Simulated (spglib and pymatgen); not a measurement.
Space group P-3m1 (No. 164); a = b = 6.0360 Å, c = 7.1166 Å, α = β = 90.00°, γ = 120.00°

```json
[
 {"atom": "K", "site": "2d", "symmetry": "3m.", "x": "0.6667", "y": "0.3333", "z": "0.3226"},
 {"atom": "K", "site": "1b", "symmetry": "-3m.", "x": "0.0000", "y": "0.0000", "z": "0.5000"},
 {"atom": "K", "site": "1a", "symmetry": "-3m.", "x": "0.0000", "y": "0.0000", "z": "0.0000"},
 {"atom": "S", "site": "2d", "symmetry": "3m.", "x": "0.3333", "y": "0.6667", "z": "0.1813"},
 {"atom": "O", "site": "6i", "symmetry": ".m.", "x": "0.1979", "y": "0.3957", "z": "0.2677"}
]
```

Question: How many optical modes are there at Γ, of which symmetry, and which show in IR and Raman spectra?

Answer: Point group -3m, 12 atoms in the primitive cell, 36 modes. Γ = 4A1g + A2g + 5Eg + A1u + 6A2u + 7Eu. Acoustic: A2u + Eu. IR active: 5A2u + 6Eu. Raman active: 4A1g + 5Eg. Silent: A2g + A1u. (Labels as in phonopy's character tables, standard setting.)

Structure: Materials Project mp-8483, relaxed with DFT. (spglib and pymatgen; tolerance 0.01 Å.)
